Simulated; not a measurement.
Some atoms of an NVE trajectory of composition Si2Mo, cell Si32Mo16, held well above this temperature first, at a temperature that wasn't checked against the liquidus, so perhaps supercooled [in the run: it was liquid; mean temperature 2676 K (target 2880 K); density 4.88 g/cm³, volume +15 % from the start cell's; mean pressure 1.1 GPa against a target of 0]; time step 1.5 fs, velocity Verlet. Method: PBE (plane waves, PAW). On the run's last frame a denser k-mesh moved the forces by 0.078 eV/Å rms, the static pressure by 0.13 GPa and the free energy by 4 meV/atom, which is about how far such values are converged.

```
atom  mass (u)                   x y z (Å)                       v (Å/fs)                 F (eV/Å)
----  --------  --------------------------  -----------------------------  -----------------------
Mo10    95.950    12.20502 3.42179 1.45307    -0.007852 0.011770 0.000561    0.3038 0.1609 -0.0811
Mo11    95.950     3.70182 8.60177 3.27764  -0.000974 -0.007366 -0.002675   0.9280 -0.8974 -0.1358
Mo15    95.950    3.55145 5.77519 -1.05594  -0.001034 -0.003130 -0.003414  -0.4623 -1.9657 -0.2909
Si20    28.085   6.30417 -5.19403 -1.31161    -0.003310 0.002545 0.007555   -0.0111 0.0238 -0.4206
Si28    28.085    10.46924 2.91227 5.36751   -0.006760 -0.005580 0.006139  -2.8531 -0.6030 -0.6732
Si34    28.085     4.03975 7.96902 9.01960   -0.005218 0.013765 -0.010755    1.6581 -0.5278 0.9183
Si37    28.085  2.05403 -11.32697 10.91196  -0.006233 -0.004745 -0.002588    -1.5781 1.9615 0.1031
Si41    28.085     6.55839 4.78332 3.17232   0.003530 -0.007482 -0.007723    -0.6660 1.3452 0.9104
```

Q: Give their positions one step later.

A: x' = x + vΔt + FΔt²/(2m), with 1 eV/(Å·u) = 0.0096485 Å/fs².
```csv
atom,x' y' z' (Å)
Mo10,12.19328 3.43946 1.45391
Mo11,3.70046 8.59062 3.27362
Mo15,3.54985 5.77027 -1.06110
Si20,6.29921 -5.19020 -1.30044
Si28,10.45800 2.90367 5.37646
Si34,4.03257 7.98947 9.00382
Si37,2.04407 -11.33333 10.90812
Si41,6.56342 4.77262 3.16108
```
